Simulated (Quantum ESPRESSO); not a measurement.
**GaAs1-xPx: energy of mixing**

What does it cost to mix the two end members?

Calculated with Quantum ESPRESSO 7.5, PBEsol, GBRV 1.5 ultrasoft potentials, cutoff 680 eV, Fermi–Dirac smearing 0.02 eV, k-mesh 4×4×4, no spin polarisation, no spin-orbit coupling.

Each composition is one ordered cell of the zinc blende structure with 8 sites to fill (x is the share of P on the As sites), chosen so that its near-neighbour pairs are as close to random as the cell allows, with cell and atoms relaxed. The cell at x = 0.125: a = 7.9667 Å, b = 7.9667 Å, c = 7.9667 Å, α = 60.00°, β = 60.00°, γ = 60.00°.

```csv
x,formula,space group,mixing energy for each mixed site (meV)
0,GaAs,F-43m,0.0
0.125,Ga8As7P,F-43m,8.1
0.25,Ga4As3P,Amm2,14.3
0.375,Ga8As5P3,R3m,18.4
0.5,Ga2AsP,Ima2,18.7
0.75,Ga4AsP3,Amm2,14.7
0.875,Ga8AsP7,F-43m,8.5
1,GaP,F-43m,0.0
```

**Question.** Fit the trend and give the value at x = 0.625, a row left out above.

The law is y = (1 − x) y0 + x y1 − b x(1 − x). With w = x(1 − x) and δ the distance of each inner row from the straight line, b = −Σδw/Σw².

| x | w | δ |
| --- | --- | --- |
| 0.125 | 0.1094 | 8.1 |
| 0.25 | 0.1875 | 14.3 |
| 0.375 | 0.2344 | 18.4 |
| 0.5 | 0.2500 | 18.7 |
| 0.75 | 0.1875 | 14.7 |
| 0.875 | 0.1094 | 8.5 |

Σδw = 16.24 and Σw² = 0.2117, so b = −77 meV. At x = 0.625 the law gives 18.0 meV. The run itself gives 18.7 meV, so the estimate misses by 0.7 meV; the fitted rows themselves lie up to 0.5 meV off the law.

The interaction parameter of a regular solution is Ω = −b = 77 meV for each mixed site. It is positive, and Ω/2k_B = 445 K is the top of the miscibility gap in that model, a rough figure that leaves out vibrations, ordering and substrate strain.

One small ordered cell stands for each composition, so a random alloy may differ.

Measured cost of this study's runs, whether or not they are used above (Quantum ESPRESSO's pw.x, PBEsol, 16 atoms, k-mesh 4×4×4, cutoff 680.3 eV), on shared hosts:

| run | formula | hardware | wall time |
| --- | --- | --- | --- |
| cell relaxation, bands at fixed density and linear response | GaAs | 8 MPI ranks of Arm Neoverse V1 | 44 min |
| cell relaxation, bands at fixed density and linear response | Ga8As7P | 8 MPI ranks of Arm Neoverse V1 | 61 min |
| cell relaxation, bands at fixed density and linear response | Ga4As3P | 8 MPI ranks of Arm Neoverse V1 | 1.9 h |
| cell relaxation, bands at fixed density and linear response | Ga8As5P3 | 4 MPI ranks of Arm Neoverse V2 | 2.4 h |
| cell relaxation and bands at fixed density | Ga2AsP | 8 MPI ranks of Arm Neoverse V1 | 34 min |
| cell relaxation, bands at fixed density and linear response | Ga8As3P5 | 4 MPI ranks of Arm Neoverse V2 | 2.6 h |
| cell relaxation, bands at fixed density and linear response | Ga4AsP3 | 8 MPI ranks of Arm Neoverse V1 | 1.9 h |
| cell relaxation, bands at fixed density and linear response | Ga8AsP7 | 8 MPI ranks of Arm Neoverse N1 | 2 h |
| cell relaxation, bands at fixed density and linear response | GaP | 8 MPI ranks of Arm Neoverse V2 | 34 min |

[Logs are printed without paths, hosts, clocks, repeated set-up lines and the standing remarks that a program may print on its own settings, such as how far it seeks lower states.]
